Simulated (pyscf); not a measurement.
**Four-centre exchange: H₃Si–GeH₃ (SMILES [SiH3][GeH3]) + H₂O (SMILES O) -> HO–SiH₃ (SMILES O[SiH3]) + GeH₄ (SMILES [GeH4])**

Gas phase, singlet surface, charge 0. Bonds broken: Si1–Ge2, O9–H10. Bonds formed: Si1–O9, Ge2–H10. Single points on ωB97X-D3(BJ)/def2-SVP structures (PySCF, gas phase).

Transition state (Å):

```xyz
11

Si    -0.3470     0.7211    -0.5020
Ge    -0.1860    -1.4054     1.3916
H      0.5001     1.3140     0.5638
H     -0.7891     1.9061    -1.3181
H      0.3060    -0.2131    -1.4436
H      1.2986    -1.5292     0.9545
H     -0.6915    -2.8739     1.4494
H     -0.1006    -0.9589     2.8788
O     -2.1417     0.3041    -0.1848
H     -1.8582    -0.4076     0.5464
H     -2.7451     1.0103     0.1095
```

One imaginary mode, 493i cm⁻¹; descent along it reached the two sides named.

| bond | change | reactant side (Å) | saddle | product side |
|---|---|---|---|---|
| Si1–Ge2 | breaks | 2.368 | 2.9 | 3.9 |
| O9–H10 | breaks | 0.965 | 1.059 | 2.8 |
| Si1–O9 | forms | 3.0 | 1.870 | 1.669 |
| Ge2–H10 | forms | 3.2 | 2.123 | 1.534 |

Electronic energies relative to the separated reactants (kJ/mol):

| level | barrier | reaction energy | reverse barrier |
|---|---|---|---|
| ωB97X-D3(BJ)/def2-TZVP | 162.1 | -57.4 | 219.4 |
| PBE/def2-TZVP | 131.2 | -56.6 | 187.8 |
| r²SCAN/def2-TZVP | 139.2 | -69.3 | 208.5 |
| B3LYP-D3(BJ)/def2-TZVP | 146.1 | -70.8 | 216.9 |
| PBE0-D3(BJ)/def2-TZVP | 142.5 | -57.3 | 199.8 |
| M06-2X/def2-TZVP | 145.9 | -80.6 | 226.5 |
| ωB97M-D3(BJ)/def2-TZVP | 147.8 | -74.5 | 222.3 |
| HF/def2-TZVP | 221.7 | -94.9 | 316.6 |

With ωB97M-D3(BJ)/def2-TZVP energies and thermal terms (ideal gas, 1 atm, RRHO with modes under 100 cm⁻¹ raised to 100, one conformer, R ln 2 for chiral ones without a mode under 150 cm⁻¹), in kJ/mol:

```csv
T (K),ΔH‡,ΔG‡,ΔH,ΔG
298,142.5,184.2,-79.6,-77.8
600,142.8,226.5,-82.0,-74.7
900,145.3,267.8,-82.3,-71.0
1200,148.5,308.2,-81.8,-67.3
```

One saddle was located; it need not be the lowest between these sides. Elements up to Kr have no core potential and no relativistic terms here.
